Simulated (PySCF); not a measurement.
H3ClOSi, singlet, geometry from GFN2-xTB. Base run: PySCF with CCSD(T)/def2-SVP.

Here is a job for PySCF.
```python
from pyscf import gto, scf, cc

mol = gto.M(
    atom='''
Si   -0.10322636   -0.72535249   -0.17439307
O     1.48586358   -0.74668975   -0.47649452
Cl   -0.67472480    1.12910982    0.39399198
H    -0.66949156   -1.06156597   -1.46534247
H    -0.44762866   -1.62862675    0.91624769
H     2.14570205   -0.37622136    0.10469039
''',
    basis='def2-svp',
    verbose=4,
    max_memory=1800,
)

mf = scf.RHF(mol)
mf.kernel()

mycc = cc.CCSD(mf, frozen=11)
mycc.kernel()
et = mycc.ccsd_t()
print('E(CCSD(T)) = %.10f' % (mycc.e_tot + et))
```

The base was run again with changes. Order these runs by total energy, lowest first: method = ccsd | method = cisd | method = mp2.

method = ccsd (ΔE vs base (kcal/mol) 5.42), method = mp2 (ΔE vs base (kcal/mol) 25.63), method = cisd (ΔE vs base (kcal/mol) 35.86)
